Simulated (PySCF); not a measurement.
Gas-phase reaction: C₂F₆ + 2 CF ⇌ 4 CF₂

Method: PySCF energies plus ideal-gas RRHO corrections (1 bar). † marks an energy on the PBE0/def2-TZVP geometry and frequencies. Open shells (unrestricted): CF (multiplicity 2, electronic degeneracy 4); the rest are closed-shell singlets. Spin-orbit splitting is ignored; it lowers the true energy and changes the entropy of CF. The harmonic model lacks anharmonicity and excited electronic states, which grow with temperature; levels with a mode under 35 cm⁻¹ are left out. Internal rotation in C₂F₆ is treated as a harmonic vibration of one conformer, which makes the entropy rough.

ΔH° and ΔS° at 298 K: BLYP/def2-TZVP† 25 kJ, 205 J/K; HF/def2-TZVP† 174 kJ, 205 J/K; PBE/def2-TZVP† 61 kJ, 205 J/K; r2SCAN/def2-TZVP† 119 kJ, 205 J/K; ωB97X-V/def2-TZVP† 93 kJ, 205 J/K.

Question: With the heat capacities included, give log10 K (1 bar) at 600, 1000, 1400, 1600, 2000 K from BLYP/def2-TZVP†, HF/def2-TZVP†, PBE/def2-TZVP†, r2SCAN/def2-TZVP†, ωB97X-V/def2-TZVP†.

Answer: 
```json
[
 {"T (K)": "600", "BLYP/def2-TZVP†": "8.4", "HF/def2-TZVP†": "-4.6", "PBE/def2-TZVP†": "5.3", "r2SCAN/def2-TZVP†": "0.2", "ωB97X-V/def2-TZVP†": "2.5"},
 {"T (K)": "1000", "BLYP/def2-TZVP†": "9.0", "HF/def2-TZVP†": "1.2", "PBE/def2-TZVP†": "7.1", "r2SCAN/def2-TZVP†": "4.1", "ωB97X-V/def2-TZVP†": "5.5"},
 {"T (K)": "1400", "BLYP/def2-TZVP†": "9.1", "HF/def2-TZVP†": "3.6", "PBE/def2-TZVP†": "7.8", "r2SCAN/def2-TZVP†": "5.6", "ωB97X-V/def2-TZVP†": "6.6"},
 {"T (K)": "1600", "BLYP/def2-TZVP†": "9.1", "HF/def2-TZVP†": "4.3", "PBE/def2-TZVP†": "8.0", "r2SCAN/def2-TZVP†": "6.1", "ωB97X-V/def2-TZVP†": "6.9"},
 {"T (K)": "2000", "BLYP/def2-TZVP†": "9.1", "HF/def2-TZVP†": "5.2", "PBE/def2-TZVP†": "8.2", "r2SCAN/def2-TZVP†": "6.7", "ωB97X-V/def2-TZVP†": "7.3"}
]
```
